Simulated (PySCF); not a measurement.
Gas-phase reaction: C3H6 (cyclic) + 6 H → 3 CH4

Computed with PySCF and rigid-rotor harmonic-oscillator thermochemistry at 1 bar. Table values come from the NASA 1993 polynomials. † marks an energy on the PBE0/def2-TZVP geometry and frequencies; other levels use their own. CCSD(T) freezes the core. 6-31G* has spherical d functions here. Open shells (unrestricted): H (multiplicity 2); the rest are closed-shell singlets. CCSD(T) isn't extrapolated to the basis-set limit.

Levels: a) BLYP/def2-TZVP†; b) PBE/def2-SVP; c) M06-2X/def2-TZVP†; d) CCSD(T)/def2-SVP†; e) HF/6-31G*.

**Question.** Order the levels by the distance of their ΔH°(298 K) from the table for this reaction, closest first.

**Answer.** a (+0 kJ), c (+40 kJ), d (+69 kJ), b (+90 kJ), e (+304 kJ)

The table gives -1585 kJ. The order holds for this reaction alone, and for the 1993 entries, some of which have been revised since.
